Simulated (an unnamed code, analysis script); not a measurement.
# MnSe: spin spirals and exchange

Does a spiral lie below the collinear start of MnSe, and how stiff are the moments?

Calculated with the unnamed code; PBE with U = 4 eV on Mn d (ortho-atomic projectors), PAW set soft_1.

The database entry behind the starting cell differs from later determinations by our own check (about 0.4 % short), so it need not match the best structure at ambient conditions.

**1. Starting point**

Symmetry: Fm-3m, No. 225, cubic system. Conventional cell: a = 5.440 Å, b = 5.440 Å, c = 5.440 Å, α = 90.00°, β = 90.00°, γ = 90.00°. Nearest to Mn lie 6 Se at 2.72 Å. Nearest to Se lie 6 Mn at 2.72 Å. Farther neighbours and most contacts between anions are not listed.

**2. Two spin channels first**

First a free collinear run, to see which state the typed moments lead to.

File input.yaml:

```yaml
crystal:
  lattice:
    - [0.0, 2.72, 2.72]
    - [2.72, 0.0, 2.72]
    - [2.72, 2.72, 0.0]
  atoms:
    - { symbol: Mn, position: [0.0, 0.0, 0.0], spin: 4.5 }
    - { symbol: Se, position: [0.5, 0.5, 0.5] }
magnetization:
  spin_polarized: true
kpoints:
  mp_grid: { grid: [6, 6, 6] }
hamiltonian:
  xc: pbe
  hubbard:
    projectors: ortho-atomic
    sites: [{ species: Mn, l: d, u_eff: 4.0 }]
  pseudopotentials: { kind: paw, paw: { folder: soft_1 } }
scf:
  occupations: { method: fermi_dirac, width: 0.02 }
  max_iter: 120
  convergence: { dr2_threshold: 1.0e-08 }
output:
  write_density: true
  write_potential: true
  elf: true
  volumetric_format: npy
```

On the command line:

```bash
> dft run input.yaml --threads 4 --pin off --max-ram 11264MiB --backend cpu --events-out ev --progress --plain --runs-dir out
```

Numbers of over 12 decimals in the logs are rounded to 6 here.

What it wrote:

```text
Engine: dft, aarch64-unknown-linux-gnu
Pseudopotentials: kind: paw
Pseudopotential: Mn, paw, valence charge 15, recommended cutoff 420 eV (normal), soft_1/Mn.paw
Pseudopotential: Se, paw, valence charge 16, recommended cutoff 420 eV (normal), soft_1/Se.paw
Functional definition: PBE
  parameter kappa = 0.804
  parameter beta = 0.066725
  exchange = pbe_x(kappa = kappa, mu = beta*pi^2/3)
  correlation = pbe_c(beta = beta)
Crystal: 2 atoms, lattice volume = 40.247 Å³
Basis set: ecut = 420 eV, 749 PW (Γ)
Bands: 22, of which v1, the nominal top of the filled ones, is band 16 counted from 1 (15 counted from 0)
Symmetry: 48 space group operations
Space group: Fm-3m (ITA 225), of the structure as read, at distance tolerance 3.4e-5 Å
Magnetic group: BNS 225.116 (UNI 1618), of the structure as read, at distance tolerance 3.4e-5 Å
k-points: 16 of 216
Non-local potential: Mn, projectors of the file, l = 0: 3, l = 1: 2, l = 2: 3, l = 3: 1
Non-local potential: Se, projectors of the file, l = 0: 2, l = 1: 2, l = 2: 3, l = 3: 1
PAW form: soft (Blöchl's): semilocal exchange-correlation on the pseudo side does not see the compensation charge
PAW one-centre angular grid: Mn, 590 points (default); XC on 64 Gauss nodes
PAW one-centre angular grid: Se, 590 points (default); XC on 64 Gauss nodes
Initial density: superposition of atomic densities (chi_scale 0.1, normalization cell, long waves kept (reshape's long-wave potential 0.00 eV rms))
Starting moments: Σ|m| = 4.5 μB on 1 of 2 sites
Initial wavefunctions: pseudopotential atomic-orbital guess
Functional: x = pbe(κ = 0.804, μ = 0.219515), c = pbe(β = 0.066725)
SCF iter   1: F=—  HF=-9369.272493 eV  |F-HF|=—  |Δ(HF+E_count)|=         —  Δρ=1.00e-1 (↑7.38e-2 ↓1.00e-1)  dr2=1.28e1  dr2_m=1.02e-1  M=4.266 μB ∫|m|=4.269 μB  β_m=0.30  ethr=3.10e-3  ⟨swp⟩=4.9  Hψ=2941  notcnv=0
preconditioner: auto → Kerker (q_TF=auto, 2.612 Å⁻¹)  [metal: Δε(μ)=0.055 eV  Ē_g=10.350 eV  σ=0.020 eV  W_gap=0.49  n_scr=14 (ndim 8)  ℏωp=21.1 eV  f_vac=0.000  D(μ)=1.65/eV (n_scr^D=14)]
spin=Collinear: Kerker preconditioning applied to the charge; magnetization (m = ρ↑ − ρ↓) channel mixes plain (no charge-response kernel on spin).
SCF iter   2: F=—  HF=-9367.732615 eV  |F-HF|=—  |Δ(HF+E_count)|=    1.54e0  Δρ=3.73e-2 (↑3.73e-2 ↓2.01e-2)  dr2=6.95e-1  dr2_m=1.82e-1  M=4.965 μB ∫|m|=4.968 μB  β_m=1.00  ethr=3.10e-3  ⟨swp⟩=3.0  Hψ=1740  notcnv=0  defer=28
SCF iter   3: F=—  HF=-9367.725518 eV  |F-HF|=—  |Δ(HF+E_count)|=   7.10e-3  Δρ=1.54e-2 (↑1.54e-2 ↓1.03e-2)  dr2=2.06e-1  dr2_m=9.87e-3  M=5.000 μB ∫|m|=5.004 μB  β_m=1.00  ethr=2.24e-3  ⟨swp⟩=2.2  Hψ=1076  notcnv=0  defer=33
SCF iter   4: F=—  HF=-9367.733399 eV  |F-HF|=—  |Δ(HF+E_count)|=   7.88e-3  Δρ=6.01e-3 (↑4.34e-3 ↓6.01e-3)  dr2=3.43e-2  dr2_m=1.61e-3  M=5.000 μB ∫|m|=5.003 μB  β_m=0.30  ethr=6.66e-4  ⟨swp⟩=3.8  Hψ=1371  notcnv=0  defer=33
Mixer restart at iter 4: flushing history
spin-set hold released at iteration 4 (site moments contracting): the magnetisation degrees of freedom join the quasi-Newton model from the next iteration; the mixer history was flushed
SCF iter   5: F=—  HF=-9367.780732 eV  |F-HF|=—  |Δ(HF+E_count)|=   4.73e-2  Δρ=4.89e-3 (↑3.47e-3 ↓4.89e-3)  dr2=2.43e-2  dr2_m=9.95e-4  M=5.000 μB ∫|m|=5.002 μB  β_m=0.65  ethr=1.11e-4  ⟨swp⟩=2.0  Hψ=897  notcnv=0  defer=33
SCF iter   6: F=—  HF=-9367.821830 eV  |F-HF|=—  |Δ(HF+E_count)|=   4.11e-2  Δρ=1.04e-3 (↑1.04e-3 ↓8.12e-4)  dr2=5.73e-4  dr2_m=9.52e-5  M=5.000 μB ∫|m|=5.002 μB  β_m=0.67  ethr=7.84e-5  ⟨swp⟩=2.2  Hψ=1188  notcnv=0  defer=33
SCF iter   7: F=—  HF=-9367.822058 eV  |F-HF|=—  |Δ(HF+E_count)|=   2.28e-4  Δρ=3.84e-4 (↑2.94e-4 ↓3.84e-4)  dr2=2.06e-4  dr2_m=3.12e-6  M=5.000 μB ∫|m|=5.002 μB  β_m=0.74  ethr=1.85e-6  ⟨swp⟩=2.1  Hψ=1445  notcnv=0  defer=33
SCF iter   8: F=—  HF=-9367.822198 eV  |F-HF|=—  |Δ(HF+E_count)|=   1.40e-4  Δρ=1.59e-4 (↑1.55e-4 ↓1.59e-4)  dr2=3.54e-5  dr2_m=1.30e-7  M=5.000 μB ∫|m|=5.002 μB  β_m=0.87  ethr=6.65e-7  ⟨swp⟩=2.0  Hψ=1061  notcnv=0  defer=33
SCF iter   9: F=—  HF=-9367.822225 eV  |F-HF|=—  |Δ(HF+E_count)|=   2.72e-5  Δρ=6.47e-5 (↑6.47e-5 ↓4.82e-5)  dr2=4.53e-6  dr2_m=1.93e-7  M=5.000 μB ∫|m|=5.002 μB  β_m=0.93  ethr=1.14e-7  ⟨swp⟩=2.0  Hψ=871  notcnv=0  defer=33
SCF iter  10: F=—  HF=-9367.822229 eV  |F-HF|=—  |Δ(HF+E_count)|=   3.94e-6  Δρ=2.07e-5 (↑1.93e-5 ↓2.07e-5)  dr2=9.19e-7  dr2_m=5.00e-9  M=5.000 μB ∫|m|=5.002 μB  β_m=0.92  ethr=1.46e-8  ⟨swp⟩=2.0  Hψ=1100  notcnv=0  defer=33
SCF iter  11: F=—  HF=-9367.822230 eV  |F-HF|=—  |Δ(HF+E_count)|=   4.29e-7  Δρ=1.02e-5 (↑1.02e-5 ↓9.37e-6)  dr2=1.31e-7  dr2_m=8.64e-10  M=5.000 μB ∫|m|=5.002 μB  β_m=0.89  ethr=2.96e-9  ⟨swp⟩=2.0  Hψ=1087  notcnv=0  defer=33
SCF iter  12: F=-9367.822230 eV  HF=-9367.822230 eV  |F-HF|=1.33e-9  |Δ(HF+E_count)|=   4.12e-8  Δρ=2.30e-6 (↑2.30e-6 ↓1.94e-6)  dr2=8.96e-9  dr2_m=2.18e-10  M=5.000 μB ∫|m|=5.002 μB  ethr=3.23e-11  ⟨swp⟩=4.7  Hψ=2523  notcnv=0
SCF 1 converged in 12 iterations: F = -9367.822230 eV  dr2 = 8.96e-9
  greatest PAW one-centre occupation: 1.000 electrons in one spin orbital (limit 2), on the Mn atom at site 0 (counted from 0), in its partial waves of l = 1
SCF converged after 12 iterations
Magnetization: 5.0000 μB (18.0000 up, 13.0000 down)
Absolute magnetization: 5.0001 μB (∫|ρ↑−ρ↓|, with the PAW one-centre terms)
Spin contamination: 0.0138 ħ² per cell (⟨S²⟩ above its minimum at these occupations)
Per-site moments (μB) at R_I (Å): [(4.563005, 1.122), (0.086699, 1.122)]
Free energy (F): -9367.822230 eV
Harris-Foulkes:  -9367.822230 eV  (|F-HF|=1.33e-9)
Internal energy: -9367.822185 eV  (E = F + TS)
E sigma→0 (E₀):  -9367.822207 eV
Entropy (-TS):   -0.000045 eV (-0.023 meV/atom)
Fermi energy:    10.902017 eV
--- Per-component energies (eV) ---
  E_band       = -666.534029
  E_kinetic    = 423.428880
  E_local      = -4856.263172  (includes V_loc(G=0)·N_el)
  E_nonlocal   = 112.574078
  E_hartree    = 2217.357138
  E_xc         = -192.139318
  E_vxc        = -227.039896  (∫ρ·V_xc dr)
  E_hubbard    = 0.546811  (on-site DFT+U / exact-exchange correction)
  E_vhub       = -9.427788  (the Hubbard potential's part of the band-sum identity)
  E_paw        = -3462.310227  (= ΣΔE_a)
  E_vpaw       = -544.517315  (= ΣTr[D̂ρ^β])
  E_aug_tail   = -0.000281  (compensation charges beyond the density's cutoff)
  E_ewald      = -3611.016093
  E_smearing   = -0.000045  (= −TS)
  E_closure    = -0.000000  (closes the sum)
  Σ components = -9367.822230   (vs F -9367.822230, Δ=0.00e0)
--- Band table (eV; the first three rows and the last of 32) ---
  k-point 0 ↑: bands = [... 12 lower, 4.9305, 5.0289, 5.0289, 9.6187, 9.6187, 9.6187, 11.9231, 19.1137, ... 2 higher]
  k-point 1 ↑: bands = [... 12 lower, 4.8226, 5.0334, 5.0334, 7.9136, 9.9034, 9.9034, 13.5324, 17.6019, ... 2 higher]
  k-point 2 ↑: bands = [... 12 lower, 4.4995, 5.2048, 5.2048, 6.4865, 10.4795, 10.4795, 13.8018, 16.5681, ... 2 higher]
  k-point 15 ↓: bands = [... 12 lower, 7.3790, 12.7340, 12.7933, 13.3662, 13.6675, 13.8274, 15.0742, 17.9760, ... 2 higher]
Occupation matrices written to <dir>
```

Run time: 1.6 s. Hardware: 4 threads of Arm Neoverse V2, shared host; peak memory 0.31 GiB.

Spin moment in the atom's sphere by atom:

| atom | spin moment in the atom's sphere (μB) |
| --- | --- |
| Mn1 | 4.56 |
| Se2 | 0.09 |

Tables count atoms from 1; parts of the log count from 0.

The run ends ferromagnetic, with a net moment of 5 μB a cell. With one Mn atom carrying the moment, parallel order of its images is forced by the cell, not found.

Spin density in the ac plane of the conventional cell at fractional y = 0.000, with atoms of Mn and Se within 0.2 Å of it.

Ten even steps from '0' (-0.02 × 1e0 e/Å³) to '9' (7.98 × 1e0 e/Å³), each cell a mean:
```
620000000000014
100000000000001
000000000000000
000000000000000
000000000000000
000000011000000
000000264100000
000000396100000
000000132000000
000000000000000
000000000000000
000000000000000
000000000000000
310000000000002
930000000000016
```
Columns run along a (5.4 Å), rows up along c (5.4 Å), edges of the conventional cell, whose origin can differ from the input's. Atoms in or near the plane, at fractional coordinates: Mn at (0.00, 0.00), Mn at (0.50, 0.50), Se at (0.50, 0.00), Se at (0.00, 0.50).

Valence density in the ac plane of the conventional cell at fractional y = 0.000, with atoms of Mn and Se within 0.2 Å of it. It is the smooth field of the valence electrons, not physical close to the nuclei.

Ten steps, logarithmic in the rise over the least value, from '_' (0 e/Å³) to '@' (44 e/Å³), each cell a mean:
```
%%++::__..::++%%##--..__..==##
==::______..::----....____..==
..__________........________..
______________________________
....__________....________....
--::..______::==--..____....--
%%++::..__::++####--..__..--##
@@**::..__::**%%##==..__..--%%
**--..____..==**++::____..::++
::....______..::::________..::
..__________________________..
______________....____________
::..______....::::..________::
**==..____..--**++::..____::++
%%**::__..::**@@%%--..__..==%%
```
Columns run along a (5.4 Å), rows up along c (5.4 Å), edges of the conventional cell, whose origin can differ from the input's. Atoms in or near the plane, at fractional coordinates: Mn at (0.00, 0.00), Mn at (0.50, 0.50), Se at (0.50, 0.00), Se at (0.00, 0.50).

ELF in the ac plane of the conventional cell at fractional y = 0.000, with atoms of Mn and Se within 0.2 Å of it. It is the smooth field of the valence electrons, not physical close to the nuclei.

Ten even steps from '_' (0.13) to '@' (0.77), each cell a mean:
```
%%**..::%%@@**::==@@@@==__==##
==::__..**@@@@%%@@@@%%--__..==
..______--##@@@@@@%%++..______
++==::____::==++++--..__..--==
@@@@##--______..______..++%%@@
%%@@@@**..__::==--..__--%%@@@@
::**@@##....**%%##--__++@@@@==
__++@@%%..::**@@%%==..++@@%%::
++%%@@##....==****::__==@@@@**
@@@@%%++____..::..____::##@@@@
%%##++..____........____--**%%
::..____..++##%%##**--____..::
::..____++%%@@@@@@@@##::____..
**==....##@@%%++**@@@@==__::**
@@**::::%%@@++__::%%@@++..==%%
```
Columns run along a (5.4 Å), rows up along c (5.4 Å), edges of the conventional cell, whose origin can differ from the input's. Atoms in or near the plane, at fractional coordinates: Mn at (0.00, 0.00), Mn at (0.50, 0.50), Se at (0.50, 0.00), Se at (0.00, 0.50).

Each spiral starts from these moments, tilted 90° from the rotation axis z (a flat spiral), and is free to relax. Spin–orbit coupling is switched off, so the energy does not depend on how the axis lies in the crystal. The folder named start holds the saved collinear state, from which each run begins.

The runs on spinors take the mesh 8×8×8.

**3. q = (0, 0, 0)**

The reference is the same input at q = 0, so that basis and exchange-correlation form match those at other q. Every q is chosen so that q/2 is a mesh vector: every spiral then samples the k-points of q = 0, and much mesh noise cancels.

input.yaml, the sections that differ from step 2:

```yaml
crystal:
  lattice:
    - [0.0, 2.72, 2.72]
    - [2.72, 0.0, 2.72]
    - [2.72, 2.72, 0.0]
  atoms:
    - { symbol: Mn, position: [0.0, 0.0, 0.0], spin: 4.56, spin_axis: [1.0, 0.0, 0.0] }
    - { symbol: Se, position: [0.5, 0.5, 0.5] }
kpoints:
  mp_grid: { grid: [8, 8, 8] }
basis:
  ecutwfc: 420.0
magnetization:
  noncollinear: true
  spin_spiral: { q: [0.0, 0.0, 0.0] }
checkpoint:
  read: start
# hamiltonian, scf: as in step 2
# output: removed
```

On the command line:

```bash
> dft run input.yaml --threads 1 --pin off --max-ram 2816MiB --backend cpu --events-out ev --progress --plain --runs-dir out
```

What it wrote:

```text
Warning: magnetization.spin_spiral: disabling space-group detection — beside a Hubbard shell, its report or a lock it is not worked out which of the operations that keep the spiral keep those too, and one that does not would average them into another order's, and files of the run's orbitals state none, so no spatial operation reduces the k-mesh or symmetrises the density; of a planar spiral with no Hubbard correction or report and no files of its own orbitals, on a mesh that holds points beside their negatives, k and −k, whose spinors are each other's conjugates with the components exchanged, are solved as one point, and the moment along z is held at nought; [rest of the remark cut]
Warning: checkpoint.read: spin treatment differs: saved collinear, current noncollinear; the saved charge density seeds this run and the saved magnetisation is carried along the axis that this deck's starting moments share; the saved density holds an absolute magnetisation of 5.0e0 μB; saved orbitals are not carried; the saved PAW projector densities are carried along that axis; the saved DFT+U occupations are carried along that axis
Warning: checkpoint.read: magnetization.spin_spiral differs: saved none, current q = [0, 0, 0]; the saved state is no spin spiral's: the SCF starts from none of its orbitals and from its density, each atom's moment turned about z as a whole to its place on this deck's spiral. A spiral's own state at q: [0, 0, 0] serves better
[...]
Crystal: 2 atoms, lattice volume = 40.247 Å³
Basis set: ecut = 420 eV, 749 PW (Γ)
Bands: 40, of which v1, the nominal top of the filled ones, is band 31 counted from 1 (30 counted from 0)
Symmetry: 1 space group operations
k-points: 512
Spin spiral: q = (0, 0, 0) of the reciprocal vectors; moments are told in the frame that turns with it, a site's in that at the site
[...]
Starting moments: Σ|m| = 4.56 μB on 1 of 2 sites; this step starts from the density that it was given
[...]
iter 1 solved again at ethr=6.71e-8 eV; its pass at ethr=3.10e-3 eV (dr2=2.08e-5 eV) is discarded
[...]
SCF iter   5: F=-9367.828696 eV  HF=-9367.828696 eV  |F-HF|=4.36e-9  |Δ(HF+E_count)|=   1.83e-7  Δρ=6.15e-6  dr2=1.19e-9  dr2_m=3.49e-9  ethr=3.23e-11  |M|=5.00e0 ∫|m|=5.00e0 μB  |m|>n=0.0e0 m-floor=0.0e0 τ_xc=3.0e-9 mc-row=0.0e0  ⟨swp⟩=2.1  Hψ=59217  notcnv=0
SCF 1 converged in 5 iterations: F = -9367.828696 eV  dr2 = 1.19e-9
[...]
SCF converged after 5 iterations
Magnetization: |M| = 5.0000 μB,  M = (+5.0000, -0.0000, -0.0000) μB
Absolute magnetization: 5.0001 μB (∫|m|, with the PAW one-centre terms)
  site 0: m = (+4.5637, -0.0000, -0.0000) μB, |m| = 4.5637 μB  (R = 1.12 Å)
  site 1: m = (+0.0846, -0.0000, +0.0000) μB, |m| = 0.0846 μB  (R = 1.12 Å)
Free energy (F): -9367.828696 eV
[...]
Internal energy: -9367.828675 eV  (E = F + TS)
E sigma→0 (E₀):  -9367.828686 eV
Entropy (-TS):   -0.000021 eV (-0.010 meV/atom)
Fermi energy:    10.901661 eV
[...]
```

Elapsed: 3.1 min, on 1 thread; peak memory 1.9 GiB.

The largest moment is 4.56 μB, against 4.56 μB in the collinear run.

**4. q = (0.25, 0, 0.25)**

Only q changes. The cell stays that of the crystal, since the generalised Bloch theorem carries the rotation from cell to cell.

input.yaml: that of step 3 with these lines changed.

```diff
@@ -24,3 +24,3 @@
   noncollinear: true
-  spin_spiral: { q: [0.0, 0.0, 0.0] }
+  spin_spiral: { q: [0.25, 0.0, 0.25] }
 checkpoint:
```

What it wrote:

```text
[...]
Crystal: 2 atoms, lattice volume = 40.247 Å³
Basis set: ecut = 420 eV, 749 PW (Γ)
Bands: 40, of which v1, the nominal top of the filled ones, is band 31 counted from 1 (30 counted from 0)
Symmetry: 1 space group operations
k-points: 512
[...]
SCF iter   7: F=-9367.858397 eV  HF=-9367.858397 eV  |F-HF|=5.50e-9  |Δ(HF+E_count)|=   1.80e-7  Δρ=3.09e-6  dr2=2.88e-10  dr2_m=1.20e-9  ethr=3.23e-11  |M|=4.71e0 ∫|m|=4.86e0 μB  |m|>n=0.0e0 m-floor=0.0e0 τ_xc=2.6e-2 mc-row=0.0e0  ⟨swp⟩=4.0  Hψ=60758  notcnv=0
SCF 1 converged in 7 iterations: F = -9367.858397 eV  dr2 = 2.88e-10
[...]
SCF converged after 7 iterations
Magnetization: |M| = 4.7102 μB,  M = (+4.7102, -0.0000, +0.0000) μB
Absolute magnetization: 4.8564 μB (∫|m|, with the PAW one-centre terms)
  site 0: m = (+4.5181, -0.0000, +0.0000) μB, |m| = 4.5181 μB  (R = 1.12 Å)
  site 1: m = (+0.0393, -0.0000, +0.0000) μB, |m| = 0.0393 μB  (R = 1.12 Å)
Free energy (F): -9367.858397 eV
[...]
Internal energy: -9367.858397 eV  (E = F + TS)
E sigma→0 (E₀):  -9367.858397 eV
Fermi energy:    11.125837 eV
[...]
```

Run time: 4.5 min. Hardware: 1 thread; peak memory 1.9 GiB.

The energy of the cell lies 29.7 meV below that at q = 0, and the largest moment is 4.52 μB against 4.56 μB.

**5. q = (0.25, 0.25, 0.25)**

input.yaml: that of step 4 with these lines changed.

```diff
@@ -24,3 +24,3 @@
   noncollinear: true
-  spin_spiral: { q: [0.25, 0.0, 0.25] }
+  spin_spiral: { q: [0.25, 0.25, 0.25] }
 checkpoint:
```

What it wrote:

```text
[...]
Crystal: 2 atoms, lattice volume = 40.247 Å³
Basis set: ecut = 420 eV, 749 PW (Γ)
Bands: 40, of which v1, the nominal top of the filled ones, is band 31 counted from 1 (30 counted from 0)
Symmetry: 1 space group operations
k-points: 512
[...]
SCF iter   7: F=-9367.862159 eV  HF=-9367.862159 eV  |F-HF|=5.55e-9  |Δ(HF+E_count)|=   1.72e-7  Δρ=3.49e-6  dr2=2.25e-10  dr2_m=1.36e-9  ethr=3.23e-11  |M|=4.74e0 ∫|m|=4.85e0 μB  |m|>n=0.0e0 m-floor=0.0e0 τ_xc=5.8e-2 mc-row=0.0e0  ⟨swp⟩=4.0  Hψ=60752  notcnv=0
SCF 1 converged in 7 iterations: F = -9367.862159 eV  dr2 = 2.25e-10
[...]
SCF converged after 7 iterations
Magnetization: |M| = 4.7418 μB,  M = (+4.7418, -0.0000, -0.0000) μB
Absolute magnetization: 4.8536 μB (∫|m|, with the PAW one-centre terms)
  site 0: m = (+4.5085, -0.0000, -0.0000) μB, |m| = 4.5085 μB  (R = 1.12 Å)
  site 1: m = (+0.0421, -0.0000, -0.0000) μB, |m| = 0.0421 μB  (R = 1.12 Å)
Free energy (F): -9367.862159 eV
[...]
Internal energy: -9367.862159 eV  (E = F + TS)
E sigma→0 (E₀):  -9367.862159 eV
Fermi energy:    11.098080 eV
[...]
```

Elapsed: 4.7 min, on 1 thread; peak memory 1.9 GiB.

The energy of the cell lies 33.5 meV below that at q = 0, and the largest moment is 4.51 μB against 4.56 μB.

[end of part 1 of 2]

[Logs and program files are shortened in this print: banners, set-up blocks, solver, clock and traceback lines can be left out without a mark of their own.]

[Logs are printed without paths, hosts, clocks, repeated set-up lines and the standing remarks that a program may print on its own settings, such as how far it seeks lower states.]

[Hosts, paths, dates, database ids (printed as entryN), source tags and the programs' standing remarks are cut or masked in the printed files.]
